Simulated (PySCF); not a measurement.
Gas-phase reaction: 3 CH3Si(OH)3 + C3H8 = 3 H3SiOH + 2 HCO + 4 CH2OH

Method: PySCF energies plus ideal-gas RRHO corrections (1 bar). † marks an energy on the PBE0/def2-TZVP geometry and frequencies. MP2 freezes the core. Open shells (unrestricted): HCO (multiplicity 2), CH2OH (multiplicity 2); the rest are closed-shell singlets. CH3Si(OH)3, H3SiOH: computed as isolated molecules; such fragments, hydroxides, amides, oligomers or adducts are transient or little studied in the gas. MP2 isn't extrapolated to the basis-set limit.

PBE0/def2-SVP† gives ΔH°(298 K) = 2243 kJ.

### Question
What do ωB97X-V/def2-TZVP†, BLYP/def2-TZVP†, MP2/def2-SVP† give?

### Answer
ωB97X-V/def2-TZVP†: 2369 kJ; BLYP/def2-TZVP†: 2122 kJ; MP2/def2-SVP†: 2308 kJ. For scale, ΔH°(298 K) is 2243 kJ at this level, 2408 kJ at ωB97M-V/def2-TZVP†, and runs from 1991 to 2576 kJ over the 19 levels computed.
